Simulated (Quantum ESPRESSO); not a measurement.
**Magnetic state of VOs from several starts**

Aim: find out which collinear order of VOs costs least.

Main program and level: Quantum ESPRESSO 7.5; PBE; plane waves with GBRV 1.5 PBE potentials, no spin-orbit coupling.

## 1. Set-up

The structure is cubic, space group Pm-3m (No. 221). Conventional cell: a = 3.017 Å, b = 3.017 Å, c = 3.017 Å, α = 90.00°, β = 90.00°, γ = 90.00°. Nearest to V lie 8 Os at 2.61 Å. Nearest to Os lie 8 V at 2.61 Å. Farther neighbours are not listed.

The cell comes from Materials Project 2023-11-01, a database of computed structures, and need not be the stable phase.

## 2. Start 1: ferro ++

The signs are those of the starting moments on the seeded atoms, the atoms that are given a moment.

The input, pw.in:

```
&CONTROL
  calculation = 'scf'
  prefix = 'pwscf'
  outdir = './tmp'
  pseudo_dir = './pseudo'
  disk_io = 'nowf'
  tprnfor = .true.
  tstress = .true.
/
&SYSTEM
  ibrav = 0
  celldm(1) = 8
  nat = 2
  ntyp = 2
  ecutwfc = 40
  ecutrho = 280
  nbnd = 23
  occupations = 'smearing'
  smearing = 'fd'
  degauss = 0.00999582
  nspin = 2
  starting_magnetization(1) = 0.1154
  starting_magnetization(2) = 0.0625
/
&ELECTRONS
  conv_thr = 4d-09
  electron_maxstep = 150
  mixing_beta = 0.3
/
ATOMIC_SPECIES
V      50.9415 v_pbe_v1.4.uspp.F.UPF
Os    190.2300 os_pbe_v1.2.uspp.F.UPF
CELL_PARAMETERS alat
   0.7125622399849    0.0000000000000    0.0000000000000
   0.0000000000000    0.7125622399849    0.0000000000000
   0.0000000000000    0.0000000000000    0.7125622399849
ATOMIC_POSITIONS crystal
V       0.0000000000    0.0000000000    0.0000000000
Os      0.5000000000    0.5000000000    0.5000000000
K_POINTS automatic
10 10 10 0 0 0
```

Run with:

```bash
$ OMP_NUM_THREADS=1 mpirun -n 2 pw.x -nk 2 -in pw.in > pw.out
```

The program printed:

```text
Program PWSCF v.7.5 starts

     Message from routine setup:
     using ibrav=0 with symmetry is DISCOURAGED, use correct ibrav instead

     K-points division:     npool     =       2
     Subspace diagonalization in iterative solution of the eigenvalue problem:

     G-vector sticks info
     --------------------
     sticks:   dense  smooth     PW     G-vecs:    dense   smooth      PW
     Sum         725     421    137                14771     6355    1213

     Using Slab Decomposition

     bravais-lattice index     =            0
     lattice parameter (alat)  =       8.0000  a.u.
     unit-cell volume          =     185.2415 (a.u.)^3
     number of atoms/cell      =            2
     number of atomic types    =            2
     number of electrons       =        29.00
     number of Kohn-Sham states=           23
     kinetic-energy cutoff     =      40.0000  Ry
     charge density cutoff     =     280.0000  Ry
     scf convergence threshold =      4.0E-09
     mixing beta               =       0.3000
     number of iterations used =            8  plain     mixing
     Exchange-correlation= SLA  PW   PBE  PBE
                           (   1   4   3   4   0   0   0)

     celldm(1)=   8.000000  celldm(2)=   0.000000  celldm(3)=   0.000000
     celldm(4)=   0.000000  celldm(5)=   0.000000  celldm(6)=   0.000000

     crystal axes: (cart. coord. in units of alat)
               a(1) = (   0.712562   0.000000   0.000000 )
               a(2) = (   0.000000   0.712562   0.000000 )
               a(3) = (   0.000000   0.000000   0.712562 )

     reciprocal axes: (cart. coord. in units 2 pi/alat)
               b(1) = (  1.403386  0.000000  0.000000 )
               b(2) = (  0.000000  1.403386  0.000000 )
               b(3) = (  0.000000  0.000000  1.403386 )

     PseudoPot. # 1 for V  read from file:
     v_pbe_v1.4.uspp.F.UPF
     Pseudo is Ultrasoft + core correction, Zval = 13.0
     Generated by new atomic code, or converted to UPF format
     Using radial grid of  853 points,  6 beta functions with:
                l(1) =   0
                l(2) =   0
                l(3) =   1
                l(4) =   1
                l(5) =   2
                l(6) =   2
     Q(r) pseudized with  8 coefficients,  rinner =    1.100   1.100   1.100
                                                       1.100   1.100

     PseudoPot. # 2 for Os read from file:
     os_pbe_v1.2.uspp.F.UPF
     Pseudo is Ultrasoft + core correction, Zval = 16.0
     Generated by new atomic code, or converted to UPF format
     Using radial grid of  983 points,  8 beta functions with:
                l(1) =   0
                l(2) =   0
                l(3) =   1
                l(4) =   1
                l(5) =   2
                l(6) =   2
                l(7) =   3
                l(8) =   3
     Q(r) pseudized with  8 coefficients,  rinner =    1.150   1.150   1.150
                                                       1.150   1.150   1.150
                                                       1.150

     atomic species   valence    mass     pseudopotential
     V                13.00    50.94150     V ( 1.00)
     Os               16.00   190.23000     Os( 1.00)

     Starting magnetic structure
     atomic species   magnetization
     V               0.115
     Os              0.062

     48 Sym. Ops., with inversion, found

   Cartesian axes

     site n.     atom                  positions (alat units)
         1        V      tau(   1) = (   0.0000000   0.0000000   0.0000000  )
         2        Os     tau(   2) = (   0.3562811   0.3562811   0.3562811  )

     number of k points=    56  Fermi-Dirac smearing, width (Ry)=  0.0100
                       cart. coord. in units 2pi/alat
        k(    1) = (   0.0000000   0.0000000   0.0000000), wk =   0.0010000
        k(    2) = (   0.0000000   0.0000000   0.1403386), wk =   0.0060000
        k(    3) = (   0.0000000   0.0000000   0.2806772), wk =   0.0060000
        k(    4) = (   0.0000000   0.0000000   0.4210159), wk =   0.0060000
        k(    5) = (   0.0000000   0.0000000   0.5613545), wk =   0.0060000
        [... 51 further k-points ...]

     Dense  grid:    14771 G-vectors     FFT dimensions: (  32,  32,  32)

     Smooth grid:     6355 G-vectors     FFT dimensions: (  24,  24,  24)

     Check: negative core charge=   -0.000002
     Generating pointlists ...
     new r_m :   0.2546 (alat units)  2.0364 (a.u.) for type    1
     new r_m :   0.2546 (alat units)  2.0364 (a.u.) for type    2

     Initial potential from superposition of free atoms

     starting charge      28.4987, renormalised to      29.0000

     negative rho (up, down):  6.344E-02 5.597E-02
     Starting wfcs are   23 randomized atomic wfcs

     Self-consistent Calculation

     iteration #  1     ecut=    40.00 Ry     beta= 0.30
     Davidson diagonalization with overlap
     ethr =  1.00E-02,  avg # of iterations =  3.4

     negative rho (up, down):  6.196E-02 5.730E-02

     total energy              =    -343.59737022 Ry
     estimated scf accuracy    <       0.53546803 Ry

     total magnetization       =     0.78 Bohr mag/cell
     absolute magnetization    =     0.79 Bohr mag/cell

     iteration #  2     ecut=    40.00 Ry     beta= 0.30
     Davidson diagonalization with overlap
     ethr =  1.85E-03,  avg # of iterations =  2.1

     negative rho (up, down):  6.273E-02 5.889E-02

     total energy              =    -343.59229326 Ry
     estimated scf accuracy    <       0.72088228 Ry

     total magnetization       =     0.81 Bohr mag/cell
     absolute magnetization    =     0.82 Bohr mag/cell

     iteration #  3     ecut=    40.00 Ry     beta= 0.30
     Davidson diagonalization with overlap
     ethr =  1.85E-03,  avg # of iterations =  1.2

     negative rho (up, down):  6.150E-02 6.014E-02

     total energy              =    -343.67573477 Ry
     estimated scf accuracy    <       0.10544570 Ry

     total magnetization       =     0.76 Bohr mag/cell
     absolute magnetization    =     0.77 Bohr mag/cell

     [... further iterations left out ...]

     iteration # 14     ecut=    40.00 Ry     beta= 0.30
     Davidson diagonalization with overlap
     ethr =  2.60E-09,  avg # of iterations =  1.3

     negative rho (up, down):  6.073E-02 6.072E-02

     total energy              =    -343.69382200 Ry
     estimated scf accuracy    <       0.00000116 Ry

     total magnetization       =     0.04 Bohr mag/cell
     absolute magnetization    =     0.04 Bohr mag/cell

     iteration # 15     ecut=    40.00 Ry     beta= 0.30
     Davidson diagonalization with overlap
     ethr =  2.60E-09,  avg # of iterations =  2.3

     negative rho (up, down):  6.072E-02 6.073E-02

     total energy              =    -343.69383842 Ry
     estimated scf accuracy    <       0.00000006 Ry

     total magnetization       =     0.01 Bohr mag/cell
     absolute magnetization    =     0.01 Bohr mag/cell

     iteration # 16     ecut=    40.00 Ry     beta= 0.30
     Davidson diagonalization with overlap
     ethr =  2.09E-10,  avg # of iterations =  2.7

     negative rho (up, down):  6.072E-02 6.073E-02

     total energy              =    -343.69384022 Ry
     estimated scf accuracy    <          4.4E-09 Ry

     total magnetization       =    -0.00 Bohr mag/cell
     absolute magnetization    =     0.00 Bohr mag/cell

     iteration # 17     ecut=    40.00 Ry     beta= 0.30
     Davidson diagonalization with overlap
     ethr =  1.51E-11,  avg # of iterations =  2.0

     negative rho (up, down):  6.072E-02 6.072E-02

     Magnetic moment per site  (integrated on atomic sphere of radius R)
     atom   1 (R=0.255)  charge= 11.3508  magn= -0.0000
     atom   2 (R=0.255)  charge= 13.3105  magn=  0.0000

     End of self-consistent calculation

     Number of k-points >= 100: set verbosity='high' to print the bands.

     the Fermi energy is    22.1352 ev

!    total energy              =    -343.69384023 Ry
     estimated scf accuracy    <          4.2E-10 Ry
     smearing contrib. (-TS)   =      -0.01107739 Ry
     internal energy E=F+TS    =    -343.68276283 Ry

     The total energy is F=E-TS. E is the sum of the following terms:
     one-electron contribution =     -67.80771857 Ry
     hartree contribution      =      51.28643094 Ry
     xc contribution           =     -57.10492682 Ry
     ewald contribution        =    -270.05654838 Ry

     total magnetization       =    -0.00 Bohr mag/cell
     absolute magnetization    =     0.00 Bohr mag/cell

     convergence has been achieved in  17 iterations

     negative rho (up, down):  6.072E-02 6.072E-02

     Forces acting on atoms (cartesian axes, Ry/au):

     atom    1 type  1   force =     0.00000000    0.00000000    0.00000000
     atom    2 type  2   force =     0.00000000    0.00000000    0.00000000

     Total force =     0.000000     Total SCF correction =     0.000000

     Computing stress (Cartesian axis) and pressure

     negative rho (up, down):  6.072E-02 6.072E-02
          total   stress  (Ry/bohr**3)                   (kbar)     P=        9.50
   0.00006458   0.00000000   0.00000000            9.50        0.00        0.00
   0.00000000   0.00006458   0.00000000            0.00        9.50        0.00
   0.00000000   0.00000000   0.00006458            0.00        0.00        9.50

=------------------------------------------------------------------------------=
   JOB DONE.
=------------------------------------------------------------------------------=
```

Elapsed: 33 s, on 2 MPI ranks of Arm Neoverse V1, shared host; peak memory 0.28 GiB.

The spin moment in the atom's sphere vanishes on all atoms.

This step gave:

| Item | Value |
| --- | --- |
| smearing term TS | 0.1507 eV |
| pressure | 0.95 GPa |
| magnetization | 0 μB |
| absolute magnetization | 0 μB |
| final state | non-magnetic |

## 3. Start 2: antiferro q=(0,0,1/2) +−+−

The cell is doubled to 4 atoms to hold this order. The wavevector q is in fractions of the reciprocal vectors of the crystal's primitive cell, as the cells of these inputs are built from it; moments change sign between cells as cos(2π q·R).

The input, pw.in:

```
&CONTROL
  calculation = 'scf'
  prefix = 'pwscf'
  outdir = './tmp'
  pseudo_dir = './pseudo'
  disk_io = 'nowf'
  tprnfor = .true.
  tstress = .true.
/
&SYSTEM
  ibrav = 0
  celldm(1) = 8
  nat = 4
  ntyp = 4
  ecutwfc = 40
  ecutrho = 280
  nbnd = 38
  occupations = 'smearing'
  smearing = 'fd'
  degauss = 0.00999582
  nspin = 2
  starting_magnetization(1) = 0.1154
  starting_magnetization(2) = -0.1154
  starting_magnetization(3) = 0.0625
  starting_magnetization(4) = -0.0625
/
&ELECTRONS
  conv_thr = 8d-09
  electron_maxstep = 150
  mixing_beta = 0.3
/
ATOMIC_SPECIES
V1     50.9415 v_pbe_v1.4.uspp.F.UPF
V2     50.9415 v_pbe_v1.4.uspp.F.UPF
Os1   190.2300 os_pbe_v1.2.uspp.F.UPF
Os2   190.2300 os_pbe_v1.2.uspp.F.UPF
CELL_PARAMETERS alat
   0.7125622399849    0.0000000000000    0.0000000000000
   0.0000000000000    0.7125622399849    0.0000000000000
   0.0000000000000    0.0000000000000    1.4251244799698
ATOMIC_POSITIONS crystal
V1      0.0000000000    0.0000000000    0.0000000000
V2      0.0000000000    0.0000000000    0.5000000000
Os1     0.5000000000    0.5000000000    0.2500000000
Os2     0.5000000000    0.5000000000    0.7500000000
K_POINTS automatic
10 10 5 0 0 0
```

The program printed:

```text
[banner, memory and clock lines left out]
Program PWSCF v.7.5 starts

     Message from routine setup:
     using ibrav=0 with symmetry is DISCOURAGED, use correct ibrav instead

     bravais-lattice index     =            0
     lattice parameter (alat)  =       8.0000  a.u.
     unit-cell volume          =     370.4831 (a.u.)^3
     number of atoms/cell      =            4
     number of atomic types    =            4
     number of electrons       =        58.00
     number of Kohn-Sham states=           38
     kinetic-energy cutoff     =      40.0000  Ry
     charge density cutoff     =     280.0000  Ry
     scf convergence threshold =      8.0E-09
     mixing beta               =       0.3000
     number of iterations used =            8  plain     mixing
     Exchange-correlation= SLA  PW   PBE  PBE
                           (   1   4   3   4   0   0   0)

     celldm(1)=   8.000000  celldm(2)=   0.000000  celldm(3)=   0.000000
     celldm(4)=   0.000000  celldm(5)=   0.000000  celldm(6)=   0.000000

     crystal axes: (cart. coord. in units of alat)
               a(1) = (   0.712562   0.000000   0.000000 )
               a(2) = (   0.000000   0.712562   0.000000 )
               a(3) = (   0.000000   0.000000   1.425124 )

     reciprocal axes: (cart. coord. in units 2 pi/alat)
               b(1) = (  1.403386  0.000000  0.000000 )
               b(2) = (  0.000000  1.403386  0.000000 )
               b(3) = (  0.000000  0.000000  0.701693 )

     PseudoPot. # 1 for V  read from file:
     v_pbe_v1.4.uspp.F.UPF
     Pseudo is Ultrasoft + core correction, Zval = 13.0

     PseudoPot. # 2 for V  read from file:
     v_pbe_v1.4.uspp.F.UPF
     Pseudo is Ultrasoft + core correction, Zval = 13.0

     PseudoPot. # 3 for Os read from file:
     os_pbe_v1.2.uspp.F.UPF
     Pseudo is Ultrasoft + core correction, Zval = 16.0

     PseudoPot. # 4 for Os read from file:
     os_pbe_v1.2.uspp.F.UPF
     Pseudo is Ultrasoft + core correction, Zval = 16.0

     atomic species   valence    mass     pseudopotential
     V1               13.00    50.94150     V ( 1.00)
     V2               13.00    50.94150     V ( 1.00)
     Os1              16.00   190.23000     Os( 1.00)
     Os2              16.00   190.23000     Os( 1.00)

     Starting magnetic structure
     atomic species   magnetization
     V1              0.115
     V2             -0.115
     Os1             0.062
     Os2            -0.062

      8 Sym. Ops. (no inversion) found

   Cartesian axes

     site n.     atom                  positions (alat units)
         1        V1     tau(   1) = (   0.0000000   0.0000000   0.0000000  )
         2        V2     tau(   2) = (   0.0000000   0.0000000   0.7125622  )
         3        Os1    tau(   3) = (   0.3562811   0.3562811   0.3562811  )
         4        Os2    tau(   4) = (   0.3562811   0.3562811   1.0688434  )

     number of k points=    63  Fermi-Dirac smearing, width (Ry)=  0.0100
                       cart. coord. in units 2pi/alat
        k(    1) = (   0.0000000   0.0000000   0.0000000), wk =   0.0020000
        k(    2) = (   0.0000000   0.0000000   0.1403386), wk =   0.0040000
        k(    3) = (   0.0000000   0.0000000   0.2806772), wk =   0.0040000
        k(    4) = (   0.0000000   0.1403386   0.0000000), wk =   0.0080000
        k(    5) = (   0.0000000   0.1403386   0.1403386), wk =   0.0160000
        [... 58 further k-points ...]

     Dense  grid:    29433 G-vectors     FFT dimensions: (  32,  32,  64)

     Smooth grid:    12737 G-vectors     FFT dimensions: (  24,  24,  45)

     Check: negative core charge=   -0.000002
     Generating pointlists ...
     new r_m :   0.2546 (alat units)  2.0364 (a.u.) for type    1
     new r_m :   0.2546 (alat units)  2.0364 (a.u.) for type    2
     new r_m :   0.2546 (alat units)  2.0364 (a.u.) for type    3
     new r_m :   0.2546 (alat units)  2.0364 (a.u.) for type    4

     Initial potential from superposition of free atoms

     starting charge      56.9975, renormalised to      58.0000

     negative rho (up, down):  1.194E-01 1.194E-01
     Starting wfcs are   46 randomized atomic wfcs

     Self-consistent Calculation

     iteration #  1     ecut=    40.00 Ry     beta= 0.30
     Davidson diagonalization with overlap
     ethr =  1.00E-02,  avg # of iterations =  2.0

     negative rho (up, down):  1.191E-01 1.191E-01

     total energy              =    -687.20439220 Ry
     estimated scf accuracy    <       1.03950353 Ry

     total magnetization       =    -0.00 Bohr mag/cell
     absolute magnetization    =     1.68 Bohr mag/cell

     iteration #  2     ecut=    40.00 Ry     beta= 0.30
     Davidson diagonalization with overlap
     ethr =  1.79E-03,  avg # of iterations =  2.8

     negative rho (up, down):  1.216E-01 1.216E-01

     total energy              =    -687.20079576 Ry
     estimated scf accuracy    <       1.36659845 Ry

     total magnetization       =    -0.00 Bohr mag/cell
     absolute magnetization    =     1.93 Bohr mag/cell

     [... further iterations left out ...]

     iteration # 17     ecut=    40.00 Ry     beta= 0.30
     Davidson diagonalization with overlap
     ethr =  3.40E-11,  avg # of iterations =  3.7

     negative rho (up, down):  1.214E-01 1.214E-01

     total energy              =    -687.38768045 Ry
     estimated scf accuracy    <       0.00000001 Ry

     total magnetization       =    -0.00 Bohr mag/cell
     absolute magnetization    =     0.00 Bohr mag/cell

     iteration # 18     ecut=    40.00 Ry     beta= 0.30
     Davidson diagonalization with overlap
     ethr =  2.30E-11,  avg # of iterations =  2.6

     negative rho (up, down):  1.214E-01 1.214E-01

     Magnetic moment per site  (integrated on atomic sphere of radius R)
     atom   1 (R=0.255)  charge= 11.3508  magn= -0.0000
     atom   2 (R=0.255)  charge= 11.3509  magn= -0.0001
     atom   3 (R=0.255)  charge= 13.3105  magn= -0.0000
     atom   4 (R=0.255)  charge= 13.3104  magn=  0.0000

     End of self-consistent calculation

     Number of k-points >= 100: set verbosity='high' to print the bands.

     the Fermi energy is    22.1352 ev

!    total energy              =    -687.38768045 Ry
     estimated scf accuracy    <          2.9E-09 Ry
     smearing contrib. (-TS)   =      -0.02215483 Ry
     internal energy E=F+TS    =    -687.36552562 Ry

     The total energy is F=E-TS. E is the sum of the following terms:
     one-electron contribution =    -135.61560240 Ry
     hartree contribution      =     102.57306395 Ry
     xc contribution           =    -114.20989040 Ry
     ewald contribution        =    -540.11309677 Ry

     total magnetization       =    -0.00 Bohr mag/cell
     absolute magnetization    =     0.00 Bohr mag/cell

     convergence has been achieved in  18 iterations

     negative rho (up, down):  1.214E-01 1.214E-01

     Forces acting on atoms (cartesian axes, Ry/au):

     atom    1 type  1   force =     0.00000000    0.00000000   -0.00000406
     atom    2 type  2   force =     0.00000000    0.00000000   -0.00000668
     atom    3 type  3   force =     0.00000000    0.00000000    0.00003206
     atom    4 type  4   force =     0.00000000    0.00000000   -0.00002133

     Total force =     0.000039     Total SCF correction =     0.000222
     SCF correction compared to forces is large: reduce conv_thr to get better values

     Computing stress (Cartesian axis) and pressure

     negative rho (up, down):  1.214E-01 1.214E-01
          total   stress  (Ry/bohr**3)                   (kbar)     P=        9.61
   0.00006537   0.00000000   0.00000000            9.62        0.00        0.00
   0.00000000   0.00006537   0.00000000            0.00        9.62        0.00
   0.00000000   0.00000000   0.00006532            0.00        0.00        9.61
```

Elapsed: 2.6 min, on 2 MPI ranks; peak memory 0.54 GiB.

Spin moment in the atom's sphere by atom:

| atom | spin moment in the atom's sphere (μB) |
| --- | --- |
| V1 | 0.0000 |
| V2 | -0.0001 |
| Os3 | 0.0000 |
| Os4 | 0.0000 |

Read from the output:

```
smearing term TS       : 0.3014 eV
pressure               : 0.9613 GPa
magnetization          : 0 μB
absolute magnetization : 0 μB
final state            : non-magnetic
```

(Part 1 of 2 ends here.)

[Logs and program files are shortened in this print: banners, set-up blocks, solver, clock and traceback lines can be left out without a mark of their own.]

[Logs are printed without paths, hosts, clocks, repeated set-up lines and the standing remarks that a program may print on its own settings, such as how far it seeks lower states.]

[Hosts, paths, dates, database ids (printed as entryN), source tags and the programs' standing remarks are cut or masked in the printed files.]

[Where a cell is said to come from a database of computed structures, the database is the Materials Project.]
